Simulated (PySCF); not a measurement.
C₄H₅ClSi, SMILES C=CC#C[SiH2]Cl.

Coordinates come from a r2SCAN-D4/def2-SVP optimisation. A frequency run showed that this geometry is not a minimum. This is a generated structure with no PubChem entry under its InChIKey; it may be hypothetical.

All values below come from PBE/def2-TZVP (PySCF).

The total energy is -904.63348 hartree and the highest occupied level comes out as -6.37 eV. The lowest empty level is -2.53 eV and the orbital gap is 3.85 eV. The dipole moment is 0.464 e·Å, the quadrupole, principal values (traceless, Buckingham form, about the centre of nuclear charge) is -6.79, -2.07, 8.86 D·Å and the mean static polarisability is 93.4 bohr³ (13.83 Å³). The polarisability, principal values is 56.5, 78.7, 144.8 bohr³.
